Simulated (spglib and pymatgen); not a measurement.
```
Rb2TlAgBr6
1.0
    0.00000     5.62495     5.62495
    5.62495     0.00000     5.62495
    5.62495     5.62495     0.00000
Rb Tl Ag Br
2 1 1 6
Direct
  0.75000   0.75000   0.75000
  0.25000   0.25000   0.25000
  0.00000   0.00000   0.00000
  0.50000   0.50000   0.50000
  0.74835   0.25165   0.25165
  0.25165   0.74835   0.74835
  0.25165   0.74835   0.25165
  0.74835   0.25165   0.74835
  0.25165   0.25165   0.74835
  0.74835   0.74835   0.25165
```

Q: Give the reciprocal lattice vectors (with 2π) and the volume of the Brillouin zone.

A: rows in 1/Å:
```
-0.5585   0.5585   0.5585
 0.5585  -0.5585   0.5585
 0.5585   0.5585  -0.5585
```

Zone volume 0.6969 Å⁻³.

Q: Reduce the Γ-centred 4×4×4 Monkhorst–Pack mesh by symmetry and time reversal: how many points are left?

A: 8 of 64.

Coordinates from mp-1111723 of the Materials Project (computed, not measured). Analysis: spglib and pymatgen, 0.01 Å.
